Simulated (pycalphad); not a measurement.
CALPHAD calculation (pycalphad, COST 507 light-alloy database (1999)), 1 atm. The data set is of 1999 and partly superseded. Amounts are mole fractions of atoms. Kinetics are ignored, which matters at the lower temperatures.

Question: Give the equilibrium state of Ti-0.58Mo (at.%) at 570 K.

Answer: hcp, fraction 0.991, with 0.08 Mo at.%; bcc, fraction 0.009, with 56.6 Mo at.%.
